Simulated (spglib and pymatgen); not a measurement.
This cell was written in a non-standard basis with a shifted origin.

```xyz
6
Lattice="0.0000 0.0000 7.9752 0.0000 -3.9876 -3.9876 3.9876 0.0000 -3.9876" Properties=species:S:1:pos:R:3 pbc="T T T"
Al     1.8204    -2.0740     0.3637
Al     1.8204    -0.0782     2.3595
Al     3.8163    -2.0740    -5.6156
Al     3.8163    -0.0782     0.3637
Gd     2.8183    -1.0761    -2.6260
Pr     0.8246    -3.0699     3.3554
```

Question: What is the symmetry of this crystal? Give space group, standard cell and sites.

Answer: Cubic, point group -43m, Pearson symbol cF24; the primitive cell holds 6 atoms. Sites, in one of the equivalent choices of origin:

Space group F-43m (No. 216); a = b = c = 7.9752 Å, α = β = γ = 90.00°

```csv
atom,site,symmetry,x,y,z
Pr,4a,-43m,0.0000,0.0000,0.0000
Gd,4d,-43m,0.7500,0.7500,0.7500
Al,16e,.3m,0.3751,0.3751,0.3751
```

The structure is the DFT-relaxed one (GGA, GGA+U or r2SCAN) of Materials Project entry mp-1220015. (spglib and pymatgen; tolerance 0.01 Å.)
